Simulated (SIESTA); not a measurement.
SIESTA 5.4.2, DFT, PBE, numerical atomic orbitals DZP, PseudoDojo PBE standard norm-conserving (rewritten from UPF to PSML): TiSi2, atoms displaced (from the phase in space group 63, mp-1077503) (Si4Ti2), 6 atoms. Basis and mesh were picked for this test and aren't claimed converged.

```
Item                                                      Result
----------------------------  ----------------------------------
cell                          6.99, 6.99, 3.57 Å; 90, 90, 150.7°
distance to the nearest atom                      2.36 to 2.50 Å
task                                                         scf
k mesh                                                     4×4×4
PAO.BasisSize                                                DZP
PAO.EnergyShift                                          0.01 Ry
MeshCutoff                                                300 Ry
ElectronicTemperature                                      300 K
MaxSCFIterations                                             200
SCF.DM.Tolerance                                          0.0001
Diag.ParallelOverK                                          true
SolutionMethod                                  diagon (default)
Diag.Algorithm                      Divide-and-Conquer (default)
SCF.H.Tolerance                               0.001 eV (default)
SCF.Mixer.Variant                               stable (default)
k-points                                                      44
basis orbitals                                                90
electrons                                                     40
real-space mesh                                         72×72×80
```

Settings of this run: SCF.Mixer.Method = Pulay, SCF.Mixer.Weight = 0.25, SCF.Mixer.History = 2, SCF.Mix = Hamiltonian, SCF.Mixer.Restart = 0; 2 ranks.

```tsv
iteration	FreeEng (eV)	dDmax	dHmax (eV)
1	-3688.136047	1.722713	8.778233
2	-3691.703076	0.179167	2.212093
3	-3692.205430	0.064623	1.026976
4	-3692.249253	0.020152	0.584813
5	-3692.256085	0.020786	0.642923
6	-3692.269671	0.011277	0.256476
7	-3692.274617	0.008308	0.143826
8	-3692.276955	0.008296	0.171296
9	-3692.277222	0.002497	0.141081
10	-3692.278143	0.003578	0.046532
11	-3692.278442	0.002291	0.046200
12	-3692.278501	0.001816	0.056975
13	-3692.278593	0.000868	0.022376
14	-3692.278634	0.000704	0.012731
15	-3692.278655	0.000797	0.015459
16	-3692.278657	0.000242	0.012368
17	-3692.278665	0.000332	0.004246
18	-3692.278668	0.000205	0.004361
19	-3692.278668	0.000153	0.005188
20	-3692.278669	0.000085	0.001997
21	-3692.278670	0.000067	0.001246
22	-3692.278670	0.000071	0.001483
23	-3692.278670	0.000021	0.001140
24	-3692.278670	0.000030	0.000416
```

It converged after 24 SCF iterations.

Problem. Which change of one setting makes this cycle converge in far fewer steps?

Solution. Several could match; the one computed here: SCF.Mixer.History = 6 (11 SCF iterations) or SCF.Mixer.History = 20 (12 SCF iterations) or SCF.Mixer.History = 10 (12 SCF iterations), all else kept. The other changes of this size gave: SCF.Mixer.History = 3 (15). The first change moves the result by: energy equal as printed, forces (largest component) 0.093 meV/Å, pressure under 0.001 GPa. Counts are of single runs.
